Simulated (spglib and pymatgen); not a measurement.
```cif
data_Ag4Cl24Er4Rb8
_chemical_formula_sum 'Rb8 Er4 Ag4 Cl24'
_space_group_name_H-M_alt 'Fm-3m'
_space_group_IT_number 225
_space_group_name_Hall '-F 4 2 3'
_cell_length_a 10.73408
_cell_length_b 10.73408
_cell_length_c 10.73408
_cell_angle_alpha 90.000
_cell_angle_beta 90.000
_cell_angle_gamma 90.000
loop_
_atom_site_label
_atom_site_type_symbol
_atom_site_symmetry_multiplicity
_atom_site_Wyckoff_symbol
_atom_site_fract_x
_atom_site_fract_y
_atom_site_fract_z
_atom_site_occupancy
Rb1 Rb 8 c 0.25000 0.25000 0.25000 1
Er1 Er 4 a 0.00000 0.00000 0.00000 1
Ag1 Ag 4 b 0.50000 0.50000 0.50000 1
Cl1 Cl 24 e 0.00000 0.00000 0.24345 1
```

How many optical modes are there at Γ, of which symmetry, and which show in IR and Raman spectra?

Point group m-3m, 10 atoms in the primitive cell, 30 modes. Γ = A1g + Eg + T1g + 2T2g + 5T1u + T2u. Acoustic: T1u. IR active: 4T1u. Raman active: A1g + Eg + 2T2g. Silent: T1g + T2u. (Labels as in phonopy's character tables, standard setting.)

Which tensor components does the point group allow?


- Point group: m-3m
- Centre of inversion: yes
- Chiral (Sohncke) group: no
- Spontaneous polarisation: forbidden
- Dielectric tensor: 1 independent; non-zero ε11, ε22, ε33
- Piezoelectric tensor: all zero
- Elastic tensor: 3 independent; non-zero C11, C12, C13, C22, C23, C33, C44, C55, C66

(Cartesian frame: a along x, b in the xy plane; Voigt indices.)

Structure: Materials Project mp-1111636, relaxed with DFT. Analysis: spglib and pymatgen, 0.01 Å.
